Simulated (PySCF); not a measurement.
Gas-phase reaction: GaNH2 + 2 HCl + 2 NH2 → GaCl2NH2 + 2 NH3

Method: PySCF energies plus ideal-gas RRHO corrections (1 bar). † marks an energy on the PBE0/def2-TZVP geometry and frequencies; other levels use their own. CCSD(T) freezes the core. 6-31G* has spherical d functions here. Open shells (unrestricted): NH2 (multiplicity 2); the rest are closed-shell singlets. B3LYP is the form with VWN-RPA correlation. Ga: all electrons, no relativistic terms. GaNH2, GaCl2NH2: computed as isolated molecules; such fragments, hydroxides, amides, oligomers or adducts are transient or little studied in the gas. CCSD(T) isn't extrapolated to the basis-set limit; its ΔH°(298 K) is -689.2 kJ in def2-SVP and -704.7 kJ in def2-TZVPP. The harmonic model lacks anharmonicity and excited electronic states, which grow with temperature; levels with a mode under 35 cm⁻¹ are left out. Soft modes under 120 cm⁻¹ make the harmonic entropy rough for GaCl2NH2. Warning, point group unlike the PBE0 one: GaCl2NH2 (B3LYP/6-31G*).

ΔH° and ΔS° at 298 K: B3LYP/6-31G* -656 kJ, -287 J/K; B3LYP/def2-TZVP† -660 kJ, -281 J/K; CCSD(T)/def2-SVP† -689 kJ, -281 J/K; CCSD(T)/def2-TZVPP† -705 kJ, -281 J/K.

Task: With the heat capacities included, give log10 K (1 bar) at 500, 1200, 1600, 2000, 2500 K from B3LYP/6-31G*, B3LYP/def2-TZVP†, CCSD(T)/def2-SVP†, CCSD(T)/def2-TZVPP†.

Result: 
```json
[
 {"T (K)": "500", "B3LYP/6-31G*": "53.4", "B3LYP/def2-TZVP†": "54.2", "CCSD(T)/def2-SVP†": "57.3", "CCSD(T)/def2-TZVPP†": "58.9"},
 {"T (K)": "1200", "B3LYP/6-31G*": "13.4", "B3LYP/def2-TZVP†": "14.0", "CCSD(T)/def2-SVP†": "15.2", "CCSD(T)/def2-TZVPP†": "15.9"},
 {"T (K)": "1600", "B3LYP/6-31G*": "6.3", "B3LYP/def2-TZVP†": "6.8", "CCSD(T)/def2-SVP†": "7.8", "CCSD(T)/def2-TZVPP†": "8.3"},
 {"T (K)": "2000", "B3LYP/6-31G*": "2.1", "B3LYP/def2-TZVP†": "2.6", "CCSD(T)/def2-SVP†": "3.4", "CCSD(T)/def2-TZVPP†": "3.8"},
 {"T (K)": "2500", "B3LYP/6-31G*": "-1.2", "B3LYP/def2-TZVP†": "-0.7", "CCSD(T)/def2-SVP†": "-0.1", "CCSD(T)/def2-TZVPP†": "0.2"}
]
```
